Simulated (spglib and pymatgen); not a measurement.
Rb2NaVF6 in Fm-3m

Space group Fm-3m (No. 225); a = b = c = 8.424 Å, α = β = γ = 90.00°

```json
[
 {"atom": "Rb", "site": "8c", "symmetry": "-43m", "x": "0.2500", "y": "0.2500", "z": "0.2500"},
 {"atom": "Na", "site": "4b", "symmetry": "m-3m", "x": "0.5000", "y": "0.5000", "z": "0.5000"},
 {"atom": "V", "site": "4a", "symmetry": "m-3m", "x": "0.0000", "y": "0.0000", "z": "0.0000"},
 {"atom": "F", "site": "24e", "symmetry": "4m.m", "x": "0.0000", "y": "0.0000", "z": "0.2315"}
]
```

Q: Generate every atomic position in the conventional cell.

A: 40 atoms, in fractional coordinates:

| atom | x | y | z |
|---|---|---|---|
| Rb | 0.2500 | 0.2500 | 0.2500 |
| Rb | 0.2500 | 0.2500 | 0.7500 |
| Rb | 0.2500 | 0.7500 | 0.2500 |
| Rb | 0.2500 | 0.7500 | 0.7500 |
| Rb | 0.7500 | 0.2500 | 0.2500 |
| Rb | 0.7500 | 0.2500 | 0.7500 |
| Rb | 0.7500 | 0.7500 | 0.2500 |
| Rb | 0.7500 | 0.7500 | 0.7500 |
| Na | 0.0000 | 0.0000 | 0.5000 |
| Na | 0.0000 | 0.5000 | 0.0000 |
| Na | 0.5000 | 0.0000 | 0.0000 |
| Na | 0.5000 | 0.5000 | 0.5000 |
| V | 0.0000 | 0.0000 | 0.0000 |
| V | 0.0000 | 0.5000 | 0.5000 |
| V | 0.5000 | 0.0000 | 0.5000 |
| V | 0.5000 | 0.5000 | 0.0000 |
| F | 0.0000 | 0.0000 | 0.2315 |
| F | 0.0000 | 0.0000 | 0.7685 |
| F | 0.0000 | 0.2315 | 0.0000 |
| F | 0.0000 | 0.2685 | 0.5000 |
| F | 0.0000 | 0.5000 | 0.2685 |
| F | 0.0000 | 0.5000 | 0.7315 |
| F | 0.0000 | 0.7315 | 0.5000 |
| F | 0.0000 | 0.7685 | 0.0000 |
| F | 0.2315 | 0.0000 | 0.0000 |
| F | 0.2315 | 0.5000 | 0.5000 |
| F | 0.2685 | 0.0000 | 0.5000 |
| F | 0.2685 | 0.5000 | 0.0000 |
| F | 0.5000 | 0.0000 | 0.2685 |
| F | 0.5000 | 0.0000 | 0.7315 |
| F | 0.5000 | 0.2315 | 0.5000 |
| F | 0.5000 | 0.2685 | 0.0000 |
| F | 0.5000 | 0.5000 | 0.2315 |
| F | 0.5000 | 0.5000 | 0.7685 |
| F | 0.5000 | 0.7315 | 0.0000 |
| F | 0.5000 | 0.7685 | 0.5000 |
| F | 0.7315 | 0.0000 | 0.5000 |
| F | 0.7315 | 0.5000 | 0.0000 |
| F | 0.7685 | 0.0000 | 0.0000 |
| F | 0.7685 | 0.5000 | 0.5000 |

Structure: Materials Project mp-560671, relaxed with DFT. Worked out with spglib and pymatgen to 0.01 Å.
